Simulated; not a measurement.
Ta (bcc), cell Ta54, with the crystal as the starting point [in the run: it stayed crystalline; mean temperature 289 K (target 300 K); density 16.32 g/cm³, volume +2 % from the start crystal's; one k-point, which a denser mesh shifts by -0.1 GPa in pressure and 0.07 eV/Å in forces]. 

Question: Sketch as numbers the mass-weighted velocity spectrum (vibrational or phonon density of states, unit area over THz) that PBE gives.

Answer: 
```json
[
 {"f (THz)": "0.2", "total": "0.000"},
 {"f (THz)": "0.7", "total": "0.000"},
 {"f (THz)": "1.3", "total": "0.001"},
 {"f (THz)": "1.8", "total": "0.061"},
 {"f (THz)": "2.3", "total": "0.27"},
 {"f (THz)": "2.8", "total": "0.37"},
 {"f (THz)": "3.3", "total": "0.26"},
 {"f (THz)": "3.8", "total": "0.28"},
 {"f (THz)": "4.4", "total": "0.48"},
 {"f (THz)": "4.9", "total": "0.19"},
 {"f (THz)": "5.4", "total": "0.007"},
 {"f (THz)": "5.9", "total": "0.003"}
]
```
Each row is the mean over a bin 0.5 THz wide; the run resolves 0.5 THz. So small a cell holds few wavevectors, so the spectrum is spikier than the bulk's.
